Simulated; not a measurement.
## A failed many-body run on FeAs2 (Lollingite)

A first try at the lowest exciton of FeAs2 (Lollingite), what the program said, and an input that works.

Main program and level: unnamed code; Bethe-Salpeter equation with static RPA screening on LDA, plane waves, PAW.

In doubt: one-shot GW on d or f shells is unsure, so the values of those runs are not to be relied on.

## Step 1: Starting point

It takes space group Pnnm (No. 58, orthorhombic). The conventional cell has a = 5.301 Å, b = 5.986 Å, c = 2.882 Å, α = 90.00°, β = 90.00°, γ = 90.00°. Nearest to Fe lie 6 As at 2.36 to 2.39 Å. Nearest to As lie 3 Fe at 2.36 to 2.39 Å and 1 As at 2.49 Å. Farther neighbours are not listed.

The cell and positions come from the Crystallography Open Database and are kept as given unless a step says otherwise. The default PAW set here is soft_2. Its files were made with PBE.

## Step 2: First try

File input.yaml:

```yaml
crystal:
  lattice:
    - [5.3012, 0.0, 0.0]
    - [0.0, 5.9858, 0.0]
    - [0.0, 0.0, 2.8822]
  atoms:
    - { symbol: Fe, position: [0.0, 0.0, 0.0] }
    - { symbol: Fe, position: [0.5, 0.5, 0.5] }
    - { symbol: As, position: [0.1763, 0.3624, 0.0] }
    - { symbol: As, position: [0.8237, 0.6376, 0.0] }
    - { symbol: As, position: [0.6763, 0.1376, 0.5] }
    - { symbol: As, position: [0.3237, 0.8624, 0.5] }
kpoints:
  mp_grid: { grid: [4, 2, 4] }
hamiltonian:
  xc: lda
scf:
  occupations: { method: fixed }
gw:
  n_empty_bands: 96
  ecut_chi: 60
  qp_bands: [v2, c2]
  qp_kpoints: []
  bse: { transition_bands: [v2, c2], scissors: -1.4 }
```

Launch:

```
$ dft run input.yaml --threads 3 --pin off --max-ram 92160MiB --backend cuda --events-out ev --progress --plain --runs-dir out --devices 1 --max-vram 13GiB  # rebuilt from the run's record
```

Numbers of over 12 decimals in the logs are rounded to 6 here.

What it wrote:

```text
GPUs: using 1 of 1 available (devices: 1).
Engine: dft, x86_64-unknown-linux-gnu
Pseudopotentials: kind: paw
Pseudopotential: Fe, paw, valence charge 16, recommended cutoff 420 eV (normal), Fe.paw
Pseudopotential: As, paw, valence charge 15, recommended cutoff 420 eV (normal), As.paw
Functional definition: SPW92
  exchange = slater_x
  correlation = pw_c
device memory: the entry about to start is reckoned to put 1.8 GiB on a device that reports 35.1 GiB free (of which the cap on the GPU budget leaves the run 13.0 GiB)
GPU FFT provider: cuFFT
GPU libraries: cuBLAS 13.8.2, cuFFT 12.4.0, cuSOLVER 12.3.4
Crystal: 6 atoms, lattice volume = 91.458 Å³
Basis set: ecut = 420 eV, 1781 PW (Γ)
Bands: 56, of which v1, the nominal top of the filled ones, is band 46 counted from 1 (45 counted from 0)
Symmetry: 8 space group operations
Space group: Pnnm (ITA 58), of the structure as read, at distance tolerance 4.5e-5 Å
k-points: 18 of 32
Non-local potential: Fe, projectors of the file, l = 0: 3, l = 1: 2, l = 2: 3, l = 3: 1
Non-local potential: As, projectors of the file, l = 0: 2, l = 1: 2, l = 2: 3, l = 3: 1
PAW form: soft (Blöchl's): semilocal exchange-correlation on the pseudo side does not see the compensation charge
PAW frozen core: Fe, regenerated for the run's functional, and the local potential with it (the file was generated under x = pbe(κ = 0.804, μ = 0.219515), c = pbe(β = 0.066725))
PAW frozen core: As, regenerated for the run's functional, and the local potential with it (the file was generated under x = pbe(κ = 0.804, μ = 0.219515), c = pbe(β = 0.066725))
PAW one-centre angular grid: Fe, 590 points (default); XC on 64 Gauss nodes
PAW one-centre angular grid: As, 590 points (default); XC on 64 Gauss nodes
Initial density: superposition of atomic densities (neutral atoms: chi_scale 0, normalization atom), corrected by the library's trained network
Initial wavefunctions: pseudopotential atomic-orbital guess
GPU buffer pool allocated for 32400 grid points (all kernels)
GPU transforms: local potential and band sums: pruned to the plane-wave sphere, on 36×45×20
Functional: x = slater, c = lda
SCF iter   1: F=—  HF=-27936.799699 eV  |F-HF|=—  |Δ(HF+E_count)|=         —  Δρ=1.56e-2  dr2=1.68e-1  ethr=1.77e-3  ⟨swp⟩=4.4  Hψ=2960  notcnv=0  defer=130
preconditioner: auto → Resta (q_TF=auto, 2.731 Å⁻¹)  ε∞=9.4  [insulator: Δε(μ)=0.295 eV  Ē_g=8.026 eV  n_scr=38 (ndim 8)  ℏωp=23.3 eV  f_vac=0.000  ε∞_Penn≈9.4]
SCF iter   2: F=—  HF=-27936.826494 eV  |F-HF|=—  |Δ(HF+E_count)|=   2.68e-2  Δρ=2.25e-2  dr2=4.53e-1  ethr=1.83e-4  ⟨swp⟩=3.0  Hψ=2038  notcnv=0  defer=144  recentre
SCF iter   3: F=—  HF=-27936.783554 eV  |F-HF|=—  |Δ(HF+E_count)|=   4.29e-2  Δρ=6.01e-3  dr2=2.03e-2  ethr=1.83e-4  ⟨swp⟩=2.9  Hψ=1227  notcnv=0  defer=143
SCF iter   4: F=—  HF=-27936.779297 eV  |F-HF|=—  |Δ(HF+E_count)|=   4.26e-3  Δρ=7.49e-4  dr2=6.11e-4  ethr=2.21e-5  ⟨swp⟩=2.1  Hψ=1187  notcnv=0  defer=144
SCF iter   5: F=—  HF=-27936.779131 eV  |F-HF|=—  |Δ(HF+E_count)|=   1.66e-4  Δρ=4.53e-4  dr2=1.83e-4  ethr=6.64e-7  ⟨swp⟩=2.8  Hψ=1815  notcnv=0  defer=135
SCF iter   6: F=—  HF=-27936.779107 eV  |F-HF|=—  |Δ(HF+E_count)|=   2.43e-5  Δρ=6.28e-5  dr2=3.27e-6  ethr=1.99e-7  ⟨swp⟩=2.3  Hψ=1335  notcnv=0  defer=52
SCF iter   7: F=—  HF=-27936.779105 eV  |F-HF|=—  |Δ(HF+E_count)|=   1.43e-6  Δρ=8.00e-5  dr2=5.31e-6  ethr=3.55e-9  ⟨swp⟩=2.0  Hψ=1652  notcnv=0  defer=52
SCF iter   8: F=-27936.779105 eV  HF=-27936.779105 eV  |F-HF|=2.51e-8  |Δ(HF+E_count)|=   2.87e-7  Δρ=8.75e-6  dr2=3.97e-8  ethr=1.09e-10  ⟨swp⟩=7.7  Hψ=3774  notcnv=0
SCF 1 converged in 8 iterations: F = -27936.779105 eV  dr2 = 3.97e-8
[...]
device memory: the entry about to start is reckoned to put 2.3 GiB on a device that reports 34.9 GiB free (of which the cap on the GPU budget leaves the run 13.0 GiB)
NSCF: frozen V_eff on 18 k-points
[...]
WARN: gw: not made: G₀W₀ refused: gw.bse.scissors = -1.4 eV closes the least direct gap, 0.541938 eV on the levels of the self-consistent loop at fractional k = (-0.500000, -0.500000, -0.500000) (k-index 17, counted from 0). Give a shift above -0.541433 eV, or none. The gap that is left must also exceed the exciton binding energy, and this is tested only in the Bethe–Salpeter solve. The run goes on to what it still can, and will not end as completed
SCF converged after 8 iterations
Free energy (F): -27936.779105 eV
Harris-Foulkes:  -27936.779105 eV  (|F-HF|=2.51e-8)
Internal energy: -27936.779105 eV  (E = F + TS)
E sigma→0 (E₀):  -27936.779105 eV
Fermi energy:    14.184883 eV
--- Per-component energies (eV) ---
  E_band       = -1231.020937
  E_kinetic    = 1129.851283
  E_local      = -10541.877813  (includes V_loc(G=0)·N_el)
  E_nonlocal   = -2220.707891
  E_hartree    = 5359.946118
  E_xc         = -555.792864
  E_vxc        = -629.024454  (∫ρ·V_xc dr)
  E_paw        = -9625.426770  (= ΣΔE_a)
  E_vpaw       = 310.844010  (= ΣTr[D̂ρ^β])
  E_aug_tail   = 0.001579  (compensation charges beyond the density's cutoff)
  E_ewald      = -11491.876738
  E_core_change = 9.103992  (= ΣΔE_core)
  E_smearing   = -0.000000  (= −TS)
  E_closure    = 0.000000  (closes the sum)
  Σ components = -27936.779105   (vs F -27936.779105, Δ=0.00e0)
--- Band table (eV; the first three rows and the last of 18) ---
  k-point 0: bands = [... 42 lower, 13.6126, 13.9530, 14.0146, 14.0828, 15.7685, 16.7105, 18.4491, 18.9557, ... 6 higher]
  k-point 1: bands = [... 42 lower, 13.4835, 13.5370, 13.5715, 13.7387, 14.4407, 15.2286, 15.8112, 16.5944, ... 6 higher]
  k-point 2: bands = [... 42 lower, 13.2726, 13.2726, 13.8472, 13.8472, 14.7082, 14.7082, 16.0459, 16.0459, ... 6 higher]
  k-point 17: bands = [... 42 lower, 13.3703, 13.3703, 14.1849, 14.1849, 14.7268, 14.7268, 16.6445, 16.6445, ... 6 higher]
```

Wall time 3.5 s (1 × NVIDIA H100 80GB HBM3 (shared by 6 runs) with 3 threads of AMD EPYC 7R13 (Zen 3), shared host); peak memory 0.95 GiB.

Q: What is the fault?

The self-consistent loop converged; the step after it was not made. The program's words: G₀W₀ refused: gw.bse.scissors = -1.4 eV closes the least direct gap, 0.541938 eV on the levels of the self-consistent loop at fractional k = (-0.500000, -0.500000, -0.500000) (k-index 17, counted from 0). Give a shift above -0.541433 eV, or none. The gap that is left must also exceed the exciton binding energy, and this is tested only in the Bethe–Salpeter solve

The fault: negative scissors that close the gap. A shift more negative than minus the least direct gap leaves transitions of zero or negative energy.

## Step 3: A better input

Optical absorption needs the electron-hole interaction, solved here in a basis of vertical transitions on the mesh. The screening is rebuilt for this mesh, statically, with 148 empty bands and 150 eV, which need not match the G0W0 run that gave the shift.

input.yaml, the sections that differ from step 2:

```yaml
kpoints:
  mp_grid: { grid: [4, 4, 8] }
gw:
  n_empty_bands: 148
  ecut_chi: 150
  qp_bands: [v1, c1]
  qp_kpoints: []
  bse:
    transition_bands: [v11, c6]
    qp_source: scissors
    spin: both
    broadening: 0.15
    e_max: 7
    de: 0.05
    n_excitons: 12
    scissors: 0.134
# crystal, hamiltonian, scf: as in step 2
```

What it wrote:

```text
GPUs: using 1 of 1 available (devices: 1).
[...]
GPU FFT provider: cuFFT
GPU libraries: cuBLAS 13.8.2, cuFFT 12.4.0, cuSOLVER 12.3.4
Crystal: 6 atoms, lattice volume = 91.458 Å³
Basis set: ecut = 420 eV, 1781 PW (Γ)
Bands: 56, of which v1, the nominal top of the filled ones, is band 46 counted from 1 (45 counted from 0)
[... 1 set-up line left out ...]
[...]
k-points: 45 of 128
[...]
GPU buffer pool allocated for 32400 grid points (all kernels)
[...]
SCF iter   1: F=—  HF=-27936.835426 eV  |F-HF|=—  |Δ(HF+E_count)|=         —  Δρ=9.12e-3  dr2=3.72e-2  ethr=1.77e-3  ⟨swp⟩=4.4  Hψ=7498  notcnv=0  defer=328
[...]
SCF iter   9: F=-27936.825825 eV  HF=-27936.825825 eV  |F-HF|=2.35e-8  |Δ(HF+E_count)|=   2.02e-8  Δρ=5.43e-6  dr2=2.72e-8  ethr=1.09e-10  ⟨swp⟩=1.1  Hψ=5487  notcnv=0
SCF 1 converged in 9 iterations: F = -27936.825825 eV  dr2 = 2.72e-8
[...]
no quasiparticle row is asked (gw.qp_kpoints: []): no self-energy is formed
--- BSE, the full Hamiltonian: transition bands 36..52 (1-based), QP source scissors Δ = 0.1340 eV, η = 0.1500 eV ---
  direct gap over the transition bands E_g = 0.5671 eV
  independent-particle ε₂ (isotropic): the first peak in photon energy that reaches 0.5 of the largest value on the photon grid stands at 1.9500 eV
  singlet: D = 8814 transitions (at most N_k N_v N_c = 128·12·6), matrices of 155.40 MB by symmetry, their asymmetry as assembled 6.08e-18
    solver: dense (8814 poles)
    ε₂ (isotropic): the first peak in photon energy that reaches 0.5 of the largest value on the photon grid stands at 1.5500 eV
    lowest excitons Ω (binding E_g − Ω): Ω1 = 0.5155 eV (0.0516 eV) Ω2 = 0.5168 eV (0.0503 eV) Ω3 = 0.5193 eV (0.0478 eV)
  triplet (exchange-off; dark — its exciton energies are the physical product): D = 8814 transitions (at most N_k N_v N_c = 128·12·6), matrices of 155.40 MB by symmetry, their asymmetry as assembled 2.51e-18
    solver: dense (8814 poles)
[...]
[key lines of the parts left out:]
SCF converged after 9 iterations
Free energy (F): -27936.825825 eV
Fermi energy:    14.222776 eV
```

It took 2 min on 1 × NVIDIA H100 80GB HBM3 (shared by 6 runs) with 3 threads; peak memory 2.6 GiB; 5 min of CPU time.

This step gave:

- RPA ε∞ on this mesh (eigenvalues): 25.13, 28.46, 42.17
- lowest singlet exciton: 0.5155 eV
- binding of the lowest state below the direct gap: 0.05161 eV
- first strong exciton (over a fiftieth of the strongest listed): 0.5155 eV
- direct gap of the transition levels: 0.5671 eV
- transitions in the window: 8814
- lowest triplet exciton: 0.5111 eV
- triplet binding: 0.05604 eV

The binding is 0.87 times the screened Coulomb term of one mesh cell (0.06 eV), so it is not shown settled. The estimate is rough where screening is anisotropic.

The lowest singlet stands at 0.515 eV, 0.052 eV under the least direct gap on its mesh.

## Step 4: Outcome

* first try: the many-body step was refused after 3.5 s
* better run: lowest singlet 0.52 eV (4×4×8 mesh, bands v11 to c6, scissors 0.134 eV, screening to 150 eV, broadening 0.15 eV)

**Reading.** With a shift of +0.13 eV, taken from G0W0, the step runs. The lowest singlet lies at 0.515 eV, 0.052 eV below the direct gap of 0.567 eV and is weakly allowed. The RPA ε∞ on this mesh reaches over 25; with a narrow direct gap a coarse mesh can overstate it, and the correction is then too small. The runs have no spin polarisation. For a closed low-spin shell that is the natural state; where a d or f shell is open it is a constraint, and the gap is then not the crystal's own. With d states at the gap, one-shot GW leans hard on its start. The many-body steps are scalar-relativistic: spin-orbit coupling is not in them.

[Paths, hosts, dates, memory and timing lines, banners, echoed tables and standing remarks are left out of the program output.]

[Logs are printed without paths, hosts, clocks, repeated set-up lines and the standing remarks that a program may print on its own settings, such as how far it seeks lower states.]

[Runs of the session that timed out or met a known fault of the program may be left out.]

[Cells called generated may have been cut or substituted from an entry of the Crystallography Open Database or the Materials Project.]

[Hosts, paths, dates, database ids (printed as entryN), source tags and the programs' standing remarks are cut or masked in the printed files.]
